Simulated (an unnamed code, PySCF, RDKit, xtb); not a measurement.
Torsion C1–C2–C3–F4 in C3H7F (SMILES CCCF); at each angle all else is relaxed with GFN2-xTB, and the levels are single points there.
Geometry at 60° (charge 0, multiplicity 1):
```xyz
11

C     -1.26282    -0.23291    -0.04899
C     -0.01547     0.64276    -0.02013
C      1.25092    -0.18847     0.12972
F      1.38161    -1.06601    -0.92091
H     -1.36639    -0.78252     0.88435
H     -2.15120     0.37672    -0.19216
H     -1.19739    -0.94815    -0.86501
H      0.04862     1.21553    -0.94750
H     -0.05923     1.34466     0.81405
H      1.22238    -0.79944     1.03851
H      2.14895     0.43781     0.12807
```

On the grid 0° to 180°, 0° is the highest and 60° the lowest point at MP2/CBS(cc-pVTZ, cc-pVQZ) + ΔCCSD(T)/cc-pVTZ.

Rows in 3-21G carry no dispersion term and start afresh at each structure.

Programs: the unnamed code with Gaussian orbitals; PySCF for 3-21G rows; RDKit for the force fields; xtb for the GFN methods.

Q: One of these levels gives 22.1 kJ/mol for the energy at 0° less that at 60°. Which?
A. GFN-FF
B. B3LYP/3-21G
C. HF/cc-pVDZ
D. MMFF94

A: D, MMFF94. The others give 9.8 (GFN-FF), 19.7 (HF/cc-pVDZ), 13.8 (B3LYP/3-21G)
